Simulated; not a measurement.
Step by step: formation energy of AgI (P3₁21) from the elements

Subject: the formation energy of AgI (P3₁21) from the elements. Reaction: I (Cmce) + Ag (fcc) → AgI (P3₁21). Negative: the products are lower in energy. The value is per atom of the solid.

AgI (P3₁21), 6 atoms in the cell; this is a structure built by hand that this text hasn't matched to a measured one. Conventional cell: a = b = 4.326 Å, c = 10.608 Å, α = β = 90.00°, γ = 120.00°.

The program with PAW potentials; structures come from PBE+D3(BJ) relaxations, nuclei static, no net charge. The program runs with its default PAW set. Other levels take these structures. The lattices are those relaxed with PBE+D3(BJ), so at other levels the solids can be strained, which adds to the spread. A dispersion term (D3(BJ), or D4 for r2SCAN) was computed beside these levels and is taken off wherever the name lacks it. The runs are scalar-relativistic, without spin-orbit coupling.

Total energies of the cells in eV, at zero smearing width. They compare only within one column; the weights balance every element.

| cell | atoms | weight | PBE | PBEsol |
|---|---|---|---|---|
| AgI (P3₁21) | 6 | +4/3 | -45311.45557 | -44864.44813 |
| I (Cmce) | 4 | −1 | -30051.49484 | -29729.14341 |
| Ag (fcc) | 1 | −4 | -7590.53832 | -7522.24758 |

PBE: 4/3 × (-45311.45557) − (-30051.49484) − 4 × (-7590.53832) = -1.626 eV; dividing by 8 atoms gives -0.20 eV/atom.

PBEsol: 4/3 × (-44864.44813) − (-29729.14341) − 4 × (-7522.24758) = -1.130 eV; dividing by 8 atoms gives -0.14 eV/atom.

What follows from the PBE value: A formula unit of AgI has 2 atoms, so it forms with -0.2032 × 2 = -0.406 eV, or -39.2 kJ/mol at 96.485 kJ/mol per eV.
